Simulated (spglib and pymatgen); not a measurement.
Space group R-3m, hexagonal axes (No. 166); a = 4.095 Å, b = 4.095 Å, c = 24.258 Å, α = 90.00°, β = 90.00°, γ = 120.00°

```json
[
 {"atom": "Cs", "site": "3a", "symmetry": "-3m", "x": "0.0000", "y": "0.0000", "z": "0.0000"},
 {"atom": "Tb", "site": "3b", "symmetry": "-3m", "x": "0.0000", "y": "0.0000", "z": "0.5000"},
 {"atom": "S", "site": "6c", "symmetry": "3m", "x": "0.0000", "y": "0.0000", "z": "0.2274"}
]
```

Q: How many optical modes are there at Γ, of which symmetry, and which show in IR and Raman spectra?

A: Point group -3m, 4 atoms in the primitive cell, 12 modes. Γ = A1g + Eg + 3A2u + 3Eu. Acoustic: A2u + Eu. IR active: 2A2u + 2Eu. Raman active: A1g + Eg. Silent: none. (Labels as in phonopy's character tables, standard setting.)

Structure: Materials Project mp-9085, relaxed with DFT. By spglib and pymatgen, symprec 0.01 Å.
